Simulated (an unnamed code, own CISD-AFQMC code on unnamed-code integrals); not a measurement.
BCl, SMILES `[B]Cl` (lower singlet) (charge 0, multiplicity 1). This singlet lies 2.52 eV below the relaxed triplet at the level composite: frozen-core CCSD(T) with HF/cc-pV5Z and the correlation energy extrapolated as X^-3 from cc-pVQZ and cc-pV5Z, plus CCSDT(Q) minus CCSD(T) in cc-pVTZ // B3LYP-D3(BJ)/def2-TZVP (unnamed code).

Cartesian coordinates (Å):
SMILES: [B]Cl
```xyz
2

B      0.8607     0.0000     0.0000
Cl    -0.8607     0.0000     0.0000
```
Charge 0, multiplicity 1.

Frozen-core correlation energies in cc-pVDZ at a geometry from B3LYP-D3(BJ)/def2-TZVP, on an HF energy of -484.13700 Ha (<S^2> = 0.00, restricted and unstable towards unrestricted orbitals). Wave-function levels are from the unnamed code, the walk from an own CISD-AFQMC code on the unnamed code integrals (time step 0.005/Ha, trial state from CCSD amplitudes, largest double 0.11).

| level | correlation energy (mHa) |
|---|---|
| MP2 | -196.2 |
| CCSD | -224.5 |
| CCSD(T) | -231.4 |
| CCSDTQ | -232.7 |

**Question.** What correlation energy does phaseless AFQMC give, and where does it lie among these levels?

**Answer.** -231.9 ± 0.3 mHa (one standard error). AFQMC minus each level: MP2 -35.7 mHa, CCSD -7.4 mHa, CCSD(T) -0.5 mHa, CCSDTQ +0.8 mHa.
